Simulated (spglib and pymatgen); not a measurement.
```cif
data_O16Rb4Tc4
_chemical_formula_sum 'Rb4 Tc4 O16'
_space_group_name_H-M_alt 'I41/a :1'
_space_group_IT_number 88
_space_group_name_Hall 'I 4bw -1bw'
_cell_length_a 5.79147
_cell_length_b 5.79147
_cell_length_c 13.24946
_cell_angle_alpha 90.000
_cell_angle_beta 90.000
_cell_angle_gamma 90.000
loop_
_space_group_symop_operation_xyz
  'x, y, z'
  '-y, x+1/2, z+1/4'
  '-x+1/2, -y+1/2, z+1/2'
  'y+1/2, -x, z+3/4'
  '-x, -y+1/2, -z+1/4'
  'y, -x, -z'
  'x+1/2, y, -z+3/4'
  '-y+1/2, x+1/2, -z+1/2'
  'x+1/2, y+1/2, z+1/2'
  '-y+1/2, x, z+3/4'
  '-x, -y, z'
  'y, -x+1/2, z+1/4'
  '-x+1/2, -y, -z+3/4'
  'y+1/2, -x+1/2, -z+1/2'
  'x, y+1/2, -z+1/4'
  '-y, x, -z'
loop_
_atom_site_label
_atom_site_type_symbol
_atom_site_symmetry_multiplicity
_atom_site_Wyckoff_symbol
_atom_site_fract_x
_atom_site_fract_y
_atom_site_fract_z
_atom_site_occupancy
Rb1 Rb 4 a 0.00000 0.00000 0.00000 1
Tc1 Tc 4 b 0.00000 0.00000 0.50000 1
O1 O 16 f 0.28319 0.39184 0.07385 1
```

Question: Describe the stacking of atomic layers parallel to (101) and the surface mesh of an ideal cut.

Answer: Surface mesh 5.791 Å × 7.788 Å, angle 111.8°, area 41.87 Å². The stacking repeats (up to a lateral shift) every 5.307 Å. Layers (atoms within 0.1 Å grouped), per mesh:

```tsv
layer	height (Å)	atoms	formal charge	gap to next (Å)
1	0.00	Rb	+1	0.36
2	0.36	O	-2	0.21
3	0.57	O	-2	0.54
4	1.11	O	-2	0.22
5	1.33	Tc	+7	0.18
6	1.51	O	-2	0.96
7	2.47	O	-2	0.18
8	2.65	Tc	+7	0.22
9	2.87	O	-2	0.54
10	3.41	O	-2	0.21
11	3.62	O	-2	0.36
12	3.98	Rb	+1	1.33
```

With formal charges Rb +1, Tc +7, O -2: the layers are charged, but a repeat unit that starts at layer 1 has no dipole, Tasker type II (non-polar for that cut).

Coordinates from mp-975115 of the Materials Project (computed, not measured). Worked out with spglib and pymatgen to 0.01 Å.
